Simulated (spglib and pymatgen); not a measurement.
## Er$_{2}$CdGe$_{2}$: one structure

A powder of Er$_{2}$CdGe$_{2}$ is tetragonal.

Simulated powder pattern, Cu Kα1, λ = 1.54056 Å (kinematic, ideal powder, no thermal factors, no anomalous dispersion; the 18 strongest lines at most, above 1 %, up to 2θ = 90°):

```json
[
 {"2θ (°)": "27.56", "I/Imax (%)": "14"},
 {"2θ (°)": "27.76", "I/Imax (%)": "8.0"},
 {"2θ (°)": "32.91", "I/Imax (%)": "56"},
 {"2θ (°)": "35.07", "I/Imax (%)": "13"},
 {"2θ (°)": "35.23", "I/Imax (%)": "100"},
 {"2θ (°)": "39.37", "I/Imax (%)": "34"},
 {"2θ (°)": "43.84", "I/Imax (%)": "21"},
 {"2θ (°)": "45.18", "I/Imax (%)": "6.2"},
 {"2θ (°)": "52.11", "I/Imax (%)": "13"},
 {"2θ (°)": "57.01", "I/Imax (%)": "18"},
 {"2θ (°)": "57.34", "I/Imax (%)": "6.2"},
 {"2θ (°)": "58.55", "I/Imax (%)": "13"},
 {"2θ (°)": "60.38", "I/Imax (%)": "19"},
 {"2θ (°)": "70.11", "I/Imax (%)": "11"},
 {"2θ (°)": "70.40", "I/Imax (%)": "11"},
 {"2θ (°)": "74.21", "I/Imax (%)": "6.6"},
 {"2θ (°)": "74.97", "I/Imax (%)": "11"},
 {"2θ (°)": "88.71", "I/Imax (%)": "5.8"}
]
```

Task: Index the lines and give the lattice centring and cell parameters.

Result: Centring P, a = 7.231 Å, b = 7.231 Å, c = 4.126 Å, α = 90.00°, β = 90.00°, γ = 90.00°. Lines: 27.56° (210), 27.76° (111), 32.91° (201), 35.07° (220), 35.23° (211), 39.37° (310), 43.84° (002), 45.18° (320), 52.11° (410), 57.01° (411), 57.34° (222), 58.55° (331), 60.38° (312), 70.11° (511), 70.40° (412), 74.21° (521), 74.97° (213), 88.71° (621). The structure behind the pattern has space group P4/mbm (No. 127); the lines alone need not fix it.

Coordinates from mp-1079052 of the Materials Project (computed, not measured). By spglib and pymatgen, symprec 0.01 Å.
